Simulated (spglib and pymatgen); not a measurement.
Sc₂(Ni₇B₂)₃: cubic, a = 10.4668 Å, b = 10.4668 Å, c = 10.4668 Å, α = 90.00°, β = 90.00°, γ = 90.00°.

**Question.** Give the spacings of the planes (3 2 -2) and (-1 2 -1) and the angle between them.

**Answer.** d(3 2 -2) = 2.539 Å, d(-1 2 -1) = 4.273 Å, angle between normals 72.7°; both lie in the zone [258].

**Question.** Compute d for (331) and (203) and their interplanar angle.

**Answer.** d(331) = 2.401 Å, d(203) = 2.903 Å, angle between normals 55.1°; both lie in the zone [9 -7 -6].

**Question.** Give the spacings of the planes (1 2 -1) and (-2 2 1) and the angle between them.

**Answer.** d(1 2 -1) = 4.273 Å, d(-2 2 1) = 3.489 Å, angle between normals 82.2°; both lie in the zone [416].

Structure: Materials Project mp-647205, relaxed with DFT. By spglib and pymatgen, symprec 0.01 Å.
